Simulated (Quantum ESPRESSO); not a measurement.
## How field gradients follow strain in Cs2KScCl6 (Fm-3m)

```xyz
10
Lattice="0.0000 5.5422 5.5422 5.5422 0.0000 5.5422 5.5422 5.5422 0.0000" Properties=species:S:1:pos:R:3 pbc="T T T"
K      5.5422     5.5422     5.5422
Cs     8.3134     8.3134     8.3134
Cs     2.7711     2.7711     2.7711
Sc     0.0000     0.0000     0.0000
Cl     2.5041     5.5422     5.5422
Cl     8.5804     5.5422     5.5422
Cl     5.5422     2.5041     5.5422
Cl     5.5422     8.5804     5.5422
Cl     5.5422     5.5422     2.5041
Cl     5.5422     5.5422     8.5804
```
Geometry: a computed entry of the Materials Project; it was not checked against measured cells. It is Cs2KScCl6 in Fm-3m; whether this form has been observed was not checked. Stability against distortions was not tested. The run has no spin polarisation.

Isotropic strain: all lattice vectors are scaled together, so the volume changes by about three times as much; fractional positions kept.

Method: field gradients by PBE PAW (JTH datasets; density from pw.x of a modified build of Quantum ESPRESSO, gradients reconstructed from it by a script), 25 Ha, k-mesh 4×4×4 through Γ. Values are those of the named site's first atom. Cores are frozen. Against all-electron runs on small test molecules, this scheme's |Vzz| missed by +10 % on K, −11 % on Sc, −3 to −9 % on Cl. Cs had no test against all-electron runs. Spin–orbit coupling is left out, a limit on Cs.

Unchanged cell: Vzz Cl (a.u.) = 0.528.

### Question
How do these values move along the path (lattice scale factor: 0.98, 1.02)?

### Answer
```
lattice scale factor  Vzz Cl (a.u.)
--------------------  -------------
0.98                          0.445
1                             0.528
1.02                          0.605
```
